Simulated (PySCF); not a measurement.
Gas-phase reaction: 2 SiHF₂ + HF → SiHF₃ + SiH₂F₂

Energies from PySCF, thermal terms from the rigid-rotor harmonic-oscillator model, ideal gas at 1 bar. † marks an energy on the PBE0/def2-TZVP geometry and frequencies; other levels use their own. CCSD(T) freezes the core. 6-31G* has spherical d functions here. Open shells (unrestricted): SiHF₂ (multiplicity 2); the rest are closed-shell singlets. B3LYP is the form with VWN-RPA correlation. SiHF₂: computed as isolated molecules; such fragments, hydroxides, amides, oligomers or adducts are transient or little studied in the gas. CCSD(T) isn't extrapolated to the basis-set limit; its ΔH°(298 K) is -510.3 kJ in def2-SVP and -523.3 kJ in def2-TZVPP. The harmonic model lacks anharmonicity and excited electronic states, which grow with temperature; levels with a mode under 35 cm⁻¹ are left out.

ΔH° and ΔS° at 298 K: B3LYP/6-31G* -542 kJ, -178 J/K; B3LYP/def2-TZVP† -502 kJ, -177 J/K; BLYP/def2-TZVP† -481 kJ, -177 J/K; CCSD(T)/def2-SVP† -510 kJ, -177 J/K; CCSD(T)/def2-TZVPP† -523 kJ, -177 J/K; HF/6-31G* -506 kJ, -178 J/K.

Problem. With the heat capacities included, give log10 K (1 bar) at 500, 1200, 1600, 1800, 2000 K from B3LYP/6-31G*, B3LYP/def2-TZVP†, BLYP/def2-TZVP†, CCSD(T)/def2-SVP†, CCSD(T)/def2-TZVPP†, HF/6-31G*.

Solution. 
```
T (K)  B3LYP/6-31G*  B3LYP/def2-TZVP†  BLYP/def2-TZVP†  CCSD(T)/def2-SVP†  CCSD(T)/def2-TZVPP†  HF/6-31G*
-----  ------------  ----------------  ---------------  -----------------  -------------------  ---------
500            47.3              43.1             40.9               44.0                 45.4       43.4
1200           14.2              12.5             11.6               12.9                 13.5       12.6
1600            8.4               7.1              6.4                7.4                  7.8        7.1
1800            6.4               5.3              4.7                5.6                  6.0        5.3
2000            4.9               3.9              3.4                4.1                  4.5        3.9
```
